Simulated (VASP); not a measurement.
# Core-hole spectrum of SrVO3, part 2 of 3

Wanted: the near-edge structure of SrVO3. The cell has space group Pm-3m. The start is a cell from a database of measured crystal structures.

VASP 6.6.1, plane waves and PAW; the level of theory is named at each step.

Still holding for the runs below: The magnetic state follows from one typed start and may not be the lowest. The k-mesh is coarse for a metal.

So far: Starting point; Supercell without a hole.

## 3. K edge, Wyckoff site O d, full hole, excited electron kept

This step: supercell core-hole method, PBE, full hole, excited electron kept, spin-polarised from an antiferromagnetic start, DFT+U (V d 3 eV); plane waves and PAW (O, Sr_sv, V_sv, O) (VASP 6.6.1).

One core electron of the first atom, a species of its own in POSCAR, is moved to the lowest empty state, so the cell stays neutral. NBANDS covers the range above the edge.

Input file INCAR:

```
SYSTEM = SrVO3
PREC = Accurate
ENCUT = 400
EDIFF = 1E-06
NELM = 100
ISMEAR = 0
SIGMA = 0.05
LREAL = .FALSE.
ALGO = Normal
GGA = PE
NBANDS = 112
ISPIN = 2
MAGMOM = 0 0 0 2 -2 0 0 0 0 0
LDAU = .TRUE.
LDAUTYPE = 2
LDAUL = -1 -1 2 -1
LDAUU = 0 0 3 0
LDAUJ = 0 0 0 0
LDAUPRINT = 1
LASPH = .TRUE.
LMAXMIX = 4
LWAVE = .FALSE.
LCHARG = .FALSE.
KPAR = 2
ICORELEVEL = 2
CLNT = 1
CLN = 1
CLL = 0
CLZ = 1
CH_LSPEC = .TRUE.
CH_NEDOS = 1500
CH_SIGMA = 0.5
```

Input file POSCAR:

```
SrVO3
1.0
    3.8409000000      3.8409000000      0.0000000000
    0.0000000000      3.8409000000      3.8409000000
    3.8409000000      0.0000000000      3.8409000000
O Sr V O
1 2 2 5
Direct
    0.7500000000      0.2500000000      0.2500000000
    0.2500000000      0.2500000000      0.2500000000
    0.7500000000      0.7500000000      0.7500000000
    0.0000000000      0.0000000000      0.0000000000
    0.5000000000      0.5000000000      0.5000000000
    0.2500000000      0.7500000000      0.7500000000
    0.2500000000      0.2500000000      0.7500000000
    0.7500000000      0.7500000000      0.2500000000
    0.2500000000      0.7500000000      0.2500000000
    0.7500000000      0.2500000000      0.7500000000
```

Input file KPOINTS:

```
Automatic mesh
0
Gamma
3 3 3
0 0 0
```

PAW data sets: O, Sr_sv, V_sv and O (PBE family, release 64).

Started as:

```sh
> mpirun -np 8 vasp_std
```

The program printed:

```text
[banner, memory and clock lines left out]
running    8 mpi-ranks, on    1 nodes
 distrk:  each k-point on    4 cores,    2 groups
 distr:  one band on    1 cores,    4 groups

 POSCAR found type information on POSCAR O SrV O
 POSCAR found :  4 types and      10 ions
|                                                                             |
|           W    W    AA    RRRRR   N    N  II  N    N   GGGG   !!!           |
|           W    W   A  A   R    R  NN   N  II  NN   N  G    G  !!!           |
|           W    W  A    A  R    R  N N  N  II  N N  N  G       !!!           |
|           W WW W  AAAAAA  RRRRR   N  N N  II  N  N N  G  GGG   !            |
|           WW  WW  A    A  R   R   N   NN  II  N   NN  G    G                |
|           W    W  A    A  R    R  N    N  II  N    N   GGGG   !!!           |
|                                                                             |
|     For optimal performance we recommend to set                             |
|       NCORE = 2 up to number-of-cores-per-socket                            |
|     NCORE specifies how many cores store one orbital (NPAR=cpu/NCORE).      |
|     This setting can greatly improve the performance of VASP for DFT.       |
|     The default, NCORE=1 might be grossly inefficient on modern             |
|     multi-core architectures or massively parallel machines. Do your        |
|     Unfortunately you need to use the default for GW and RPA                |
|     calculations (for HF NCORE is supported but not extensively tested      |
|     yet).                                                                   |
|                                                                             |

 LDA part: xc-table for (Slater+PW92), standard interpolation
 POSCAR, INCAR and KPOINTS ok, starting setup
 FFT: planning ... GRIDC
 FFT: planning ... GRID_SOFT
 FFT: planning ... GRID
 WAVECAR not read
 entering main loop
       N       E                     dE             d eps       ncg     rms          rms(c)
DAV:   1     0.582418303120E+03    0.58242E+03   -0.30894E+04  2688   0.638E+02
DAV:   2    -0.187702715725E+03   -0.77012E+03   -0.72056E+03  2864   0.247E+02
DAV:   3    -0.236551130053E+03   -0.48848E+02   -0.47485E+02  3288   0.645E+01
DAV:   4    -0.238526923379E+03   -0.19758E+01   -0.19612E+01  3776   0.851E+00
DAV:   5    -0.238538835344E+03   -0.11912E-01   -0.11909E-01  3160   0.738E-01    0.565E+01
DAV:   6    -0.210694704427E+03    0.27844E+02   -0.37138E+01  3256   0.405E+01    0.260E+01
DAV:   7    -0.209990985039E+03    0.70372E+00   -0.11953E+01  2984   0.187E+01    0.221E+01
DAV:   8    -0.209481059348E+03    0.50993E+00   -0.64107E-01  3168   0.448E+00    0.109E+01
DAV:   9    -0.209496628429E+03   -0.15569E-01   -0.16720E-01  3352   0.184E+00    0.321E+00
DAV:  10    -0.209511083280E+03   -0.14455E-01   -0.40105E-02  3104   0.691E-01    0.859E-01
DAV:  11    -0.209511310891E+03   -0.22761E-03   -0.24757E-03  3168   0.189E-01    0.524E-01
DAV:  12    -0.209511718439E+03   -0.40755E-03   -0.73750E-04  2976   0.114E-01    0.295E-01
DAV:  13    -0.209511792303E+03   -0.73864E-04   -0.23886E-04  2968   0.836E-02    0.646E-02
DAV:  14    -0.209511812276E+03   -0.19973E-04   -0.34346E-05  3040   0.218E-02    0.176E-02
DAV:  15    -0.209511815535E+03   -0.32590E-05   -0.70585E-06  2944   0.918E-03    0.965E-03
DAV:  16    -0.209511816483E+03   -0.94815E-06   -0.76698E-07  2560   0.355E-03
   1 F= -.20951182E+03 E0= -.20950424E+03  d E =-.151577E-01  mag=     0.0000
 Starting Core_Hole_Spec
 Ending Core_Hole_Spec
```

Elapsed: 16 s, on 8 MPI ranks of Intel Xeon Platinum 8488C (Sapphire Rapids), shared host; peak memory 1.4 GiB; 1.7 min of CPU time.

From OUTCAR (step 3):

```text
 Found      6 irreducible k-points:

   k-points           NKPTS =      6   k-points in BZ     NKDIM =      6   number of bands    NBANDS=    112

   NELECT =      83.0000    total number of electrons

atom =   4  type =  3  l = 2

 onsite density matrix

spin component  1

  0.1346  0.0000  0.0000 -0.0000  0.0000
  0.0000  0.7485  0.0000  0.0000 -0.0000
  0.0000  0.0000  0.2522  0.0000 -0.0000
 -0.0000  0.0000  0.0000  0.7485  0.0000
  0.0000 -0.0000 -0.0000  0.0000  0.3102

spin component  2

  0.1074 -0.0000 -0.0000  0.0000  0.0000
 -0.0000  0.0989  0.0000 -0.0000  0.0000
 -0.0000  0.0000  0.2267  0.0000 -0.0000
  0.0000 -0.0000  0.0000  0.0989 -0.0000
  0.0000  0.0000 -0.0000 -0.0000  0.2712

 occupancies and eigenvectors

  o =  0.0989  v =  0.0000  0.0000  0.0000  0.0000  0.0000  0.0000 -0.9349  0.0000  0.3548  0.0000      0.0000  0.0000  0.0000  0.0000  0.0000  0.0000  0.0000  0.0000  0.0000  0.0000
  o =  0.0989  v =  0.0000  0.0000  0.0000  0.0000  0.0000  0.0000 -0.3548  0.0000 -0.9349 -0.0000      0.0000  0.0000  0.0000  0.0000  0.0000  0.0000  0.0000  0.0000  0.0000  0.0000
  o =  0.1074  v =  0.0000  0.0000  0.0000  0.0000  0.0000  1.0000  0.0000  0.0000  0.0000  0.0000      0.0000  0.0000  0.0000  0.0000  0.0000  0.0000  0.0000  0.0000  0.0000  0.0000
  o =  0.1346  v =  1.0000  0.0000  0.0000  0.0000  0.0000  0.0000  0.0000  0.0000  0.0000  0.0000      0.0000  0.0000  0.0000  0.0000  0.0000  0.0000  0.0000  0.0000  0.0000  0.0000
  o =  0.2267  v =  0.0000  0.0000  0.0000  0.0000  0.0000  0.0000 -0.0000 -1.0000 -0.0000 -0.0000      0.0000  0.0000  0.0000  0.0000  0.0000  0.0000  0.0000  0.0000  0.0000  0.0000
  o =  0.2522  v =  0.0000 -0.0000 -1.0000 -0.0000 -0.0000  0.0000  0.0000  0.0000  0.0000  0.0000      0.0000  0.0000  0.0000  0.0000  0.0000  0.0000  0.0000  0.0000  0.0000  0.0000
  o =  0.2712  v =  0.0000  0.0000  0.0000  0.0000  0.0000  0.0000  0.0000 -0.0000  0.0000  1.0000      0.0000  0.0000  0.0000  0.0000  0.0000  0.0000  0.0000  0.0000  0.0000  0.0000
  o =  0.3102  v =  0.0000  0.0000 -0.0000 -0.0000  1.0000  0.0000  0.0000  0.0000  0.0000  0.0000      0.0000  0.0000  0.0000  0.0000  0.0000  0.0000  0.0000  0.0000  0.0000  0.0000
  o =  0.7485  v =  0.0000  0.9956 -0.0000 -0.0932 -0.0000  0.0000  0.0000  0.0000  0.0000  0.0000      0.0000  0.0000  0.0000  0.0000  0.0000  0.0000  0.0000  0.0000  0.0000  0.0000
  o =  0.7485  v =  0.0000  0.0932 -0.0000  0.9956  0.0000  0.0000  0.0000  0.0000  0.0000  0.0000      0.0000  0.0000  0.0000  0.0000  0.0000  0.0000  0.0000  0.0000  0.0000  0.0000

atom =   5  type =  3  l = 2

 onsite density matrix

spin component  1

  0.1074 -0.0000  0.0000  0.0000  0.0000
 -0.0000  0.0989 -0.0000  0.0000  0.0000
  0.0000 -0.0000  0.2267 -0.0000  0.0000
  0.0000  0.0000 -0.0000  0.0989 -0.0000
  0.0000  0.0000  0.0000 -0.0000  0.2712

spin component  2

  0.1346 -0.0000 -0.0000 -0.0000  0.0000
 -0.0000  0.7485 -0.0000 -0.0000 -0.0000
 -0.0000 -0.0000  0.2522  0.0000  0.0000
 -0.0000 -0.0000  0.0000  0.7485  0.0000
  0.0000 -0.0000  0.0000  0.0000  0.3102

 occupancies and eigenvectors

  o =  0.0989  v =  0.0000  0.9986 -0.0000  0.0526  0.0000  0.0000  0.0000  0.0000  0.0000  0.0000      0.0000  0.0000  0.0000  0.0000  0.0000  0.0000  0.0000  0.0000  0.0000  0.0000
  o =  0.0989  v =  0.0000 -0.0526 -0.0000  0.9986  0.0000  0.0000  0.0000  0.0000  0.0000  0.0000      0.0000  0.0000  0.0000  0.0000  0.0000  0.0000  0.0000  0.0000  0.0000  0.0000
  o =  0.1074  v =  1.0000  0.0000  0.0000  0.0000  0.0000  0.0000  0.0000  0.0000  0.0000  0.0000      0.0000  0.0000  0.0000  0.0000  0.0000  0.0000  0.0000  0.0000  0.0000  0.0000
  o =  0.1346  v =  0.0000  0.0000  0.0000  0.0000  0.0000  1.0000  0.0000  0.0000  0.0000  0.0000      0.0000  0.0000  0.0000  0.0000  0.0000  0.0000  0.0000  0.0000  0.0000  0.0000
  o =  0.2267  v =  0.0000  0.0000  1.0000  0.0000 -0.0000  0.0000  0.0000  0.0000  0.0000  0.0000      0.0000  0.0000  0.0000  0.0000  0.0000  0.0000  0.0000  0.0000  0.0000  0.0000
  o =  0.2522  v =  0.0000  0.0000  0.0000  0.0000  0.0000  0.0000  0.0000  1.0000  0.0000 -0.0000      0.0000  0.0000  0.0000  0.0000  0.0000  0.0000  0.0000  0.0000  0.0000  0.0000
  o =  0.2712  v =  0.0000 -0.0000  0.0000 -0.0000  1.0000  0.0000  0.0000  0.0000  0.0000  0.0000      0.0000  0.0000  0.0000  0.0000  0.0000  0.0000  0.0000  0.0000  0.0000  0.0000
  o =  0.3102  v =  0.0000  0.0000  0.0000  0.0000  0.0000  0.0000  0.0000  0.0000 -0.0000  1.0000      0.0000  0.0000  0.0000  0.0000  0.0000  0.0000  0.0000  0.0000  0.0000  0.0000
  o =  0.7485  v =  0.0000  0.0000  0.0000  0.0000  0.0000  0.0000  0.8308 -0.0000  0.5565  0.0000      0.0000  0.0000  0.0000  0.0000  0.0000  0.0000  0.0000  0.0000  0.0000  0.0000
  o =  0.7485  v =  0.0000  0.0000  0.0000  0.0000  0.0000  0.0000  0.5565 -0.0000 -0.8308 -0.0000      0.0000  0.0000  0.0000  0.0000  0.0000  0.0000  0.0000  0.0000  0.0000  0.0000

 the core state eigenenergies are
   1-  1s   -565.8963
   2-  1s -15922.5568  2s  -2145.1280  2p  -1904.5186  3s   -321.1461  3p   -243.5161
       3d   -115.4119
   3-  1s -15922.5568  2s  -2145.1280  2p  -1904.5186  3s   -321.1461  3p   -243.5161
       3d   -115.4119
   4-  1s  -5352.8862  2s   -591.7590  2p   -492.2151
   5-  1s  -5352.8862  2s   -591.7590  2p   -492.2151
   6-  1s   -499.2907
   7-  1s   -499.6337
   8-  1s   -499.6337
   9-  1s   -499.6337
  10-  1s   -499.6337

 E-fermi :   6.0717

 spin component 1
 k-point     1 :       0.0000    0.0000    0.0000
  band No.  band energies     occupation
    ...
     38       4.5494      1.00000
     39       4.5605      1.00000
     40       4.5605      1.00000
     41       5.2547      1.00000
     42       5.2547      1.00000
     43       6.5072      0.00000
     44       8.4247      0.00000
     45       8.8577      0.00000
     46       9.1428      0.00000
     47       9.3080      0.00000
    ...

 k-point     2 :       0.3333    0.0000    0.0000
  band No.  band energies     occupation
    ...
     38       3.9035      1.00000
     39       3.9285      1.00000
     40       4.1906      1.00000
     41       5.7024      1.00000
     42       5.8194      1.00000
     43       7.3092      0.00000
     44       8.6978      0.00000
     45       9.1245      0.00000
     46       9.1860      0.00000
     47       9.5553      0.00000
    ...

 k-point     3 :       0.3333    0.3333    0.0000
  band No.  band energies     occupation
    ...
     37       3.2144      1.00000
     38       3.3757      1.00000
     39       3.4255      1.00000
     40       4.4058      1.00000
     41       5.2447      1.00000
     42       6.1287      0.05375
     43       7.8164      0.00000
     44       8.7689      0.00000
     45       8.7850      0.00000
     46       9.2639      0.00000
    ...

 k-point     4 :       0.0000    0.3333    0.3333
  band No.  band energies     occupation
    ...
     36       3.1750      1.00000
     37       3.1750      1.00000
     38       3.7889      1.00000
     39       3.7889      1.00000
     40       4.4750      1.00000
     41       6.0897      0.30571
     42       6.0897      0.30569
     43       6.6286      0.00000
     44       8.4457      0.00000
     45       8.9816      0.00000
    ...

  Total        3.1057497      3.1057497      7.9293465      0.0000000      0.0000000      0.0000000
  in kB       43.9084433     43.9084433    112.1034508      0.0000000      0.0000000      0.0000000
  external PRESSURE =      66.6401125 kB  Pullay stress =       0.0000000 kB

 POSITION                                       TOTAL-FORCE (eV/Angst)
 -----------------------------------------------------------------------------------
      3.84090      3.84090      1.92045         0.000000      0.000000     -0.000000
      1.92045      1.92045      1.92045         0.000000     -0.000000     -0.000000
      5.76135      5.76135      5.76135         0.000000     -0.000000     -0.000000
      0.00000      0.00000      0.00000         0.000000     -0.000000     -3.154603
      3.84090      3.84090      3.84090         0.000000     -0.000000      3.154603
      3.84090      3.84090      5.76135         0.000000     -0.000000     -0.000000
      3.84090      1.92045      3.84090         0.000000      0.000000     -0.000000
      3.84090      5.76135      3.84090         0.000000     -0.000000     -0.000000
      1.92045      3.84090      3.84090        -0.000000     -0.000000     -0.000000
      5.76135      3.84090      3.84090        -0.000000     -0.000000     -0.000000
 -----------------------------------------------------------------------------------
    total drift:                                0.000000      0.000000     -0.000000

  FREE ENERGIE OF THE ION-ELECTRON SYSTEM (eV)
  ---------------------------------------------------
  free  energy   TOTEN  =      -209.5118164830 eV

  energy  without entropy=     -209.4966587970  energy(sigma->0) =     -209.50423764

[... 8 parts as in an earlier step ...]

[... 4 further parts left out ...]
```

This step gave:

```yaml
free_energy_toten: -209.5118 eV
energy_at_zero_smearing: -209.5042 eV
fermi_energy: 6.072 eV
pressure: 6.664 GPa
```

The imaginary dielectric function times 10^5 has structure finer than the step of the table below, so its rows give means over 1 eV, whole bins alone (the curve runs from 517 to 562 eV). Peaks (eV: height): xx 524.0: 20.3, 527.3: 39.8, 533.7: 28.3, 536.1: 22.3, 542.2: 32.0, 549.6: 13.5, 553.7: 22.3; zz 524.5: 34.7, 526.3: 61.7, 535.2: 56.5, 549.7: 13.1, 554.1: 19.3.

Smoothed further by a Gaussian, to a width of roughly 1 to 1.2 eV in all; heights scale with one over the cell volume; the energy axis is the program's own, and the fall at its high end is where NBANDS ends. Imaginary dielectric function times 10^5 against photon energy; means over each step:

| photon energy (eV) | xx | zz |
| --- | --- | --- |
| 518 | 9.3e-5 | 0 |
| 519 | 0.113 | 0.00808 |
| 520 | 4.63 | 0.327 |
| 521 | 9.86 | 0.668 |
| 522 | 1.46 | 0.113 |
| 523 | 4.89 | 2.75 |
| 524 | 17.5 | 24.7 |
| 525 | 8.47 | 28.5 |
| 526 | 19.6 | 52.1 |
| 527 | 37.4 | 39.9 |
| 528 | 28.6 | 11.5 |
| 529 | 8.58 | 1.86 |
| 530 | 9.08 | 0.396 |
| 531 | 17.4 | 1.52 |
| 532 | 15.7 | 3.71 |
| 533 | 21.0 | 26.2 |
| 534 | 24.7 | 48.2 |
| 535 | 14.7 | 53.2 |
| 536 | 20.8 | 42.6 |
| 537 | 10.1 | 30.0 |
| 538 | 3.64 | 9.62 |
| 539 | 8.27 | 6.45 |
| 540 | 10.8 | 5.46 |
| 541 | 16.8 | 4.01 |
| 542 | 29.7 | 5.80 |
| 543 | 20.7 | 6.95 |
| 544 | 15.9 | 4.32 |
| 545 | 13.0 | 4.01 |
| 546 | 9.13 | 6.40 |
| 547 | 3.35 | 4.58 |
| 548 | 3.81 | 2.05 |
| 549 | 10.5 | 7.81 |
| 550 | 12.8 | 11.6 |
| 551 | 9.49 | 5.64 |
| 552 | 11.9 | 5.43 |
| 553 | 19.1 | 10.8 |
| 554 | 21.2 | 17.9 |
| 555 | 11.4 | 7.26 |
| 556 | 1.43 | 0.288 |
| 557 | 0.0142 | 5.5e-4 |
| 558 | 0 | 0 |

The smoothed xx curve reaches a tenth of its top at about 520 eV.

[end of part 2 of 3]

[Lines on the potential files, build, host, timing and source positions are cut from VASP's logs without a mark.]

[Logs are printed without paths, hosts, clocks, repeated set-up lines and the standing remarks that a program may print on its own settings, such as how far it seeks lower states.]

[Hosts, paths, dates, database ids (printed as entryN), source tags and the programs' standing remarks are cut or masked in the printed files.]
